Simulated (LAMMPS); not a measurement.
An MD run on a free Mackay icosahedron of Ni, 923 atoms, heated at 3e+12 K/s.

Level of theory: classical MD, pair style eam, the elements' _u3.eam files (universal-3 set of Foiles, Baskes and Daw) (LAMMPS).

Question: Predict the largest step of potential energy beyond the harmonic rise, the first temperature step at which 5 % of the atoms have moved over 2 Å, the melting temperature on heating, the energy above the crystal at 0 K.

Answer: largest step of potential energy beyond the harmonic rise: 0.094 eV/atom; first temperature step at which 5 % of the atoms have moved over 2 Å: 1452 K; melting temperature on heating: about 1480 K (steps of 52 K); energy above the crystal at 0 K: 0.244 eV/atom.
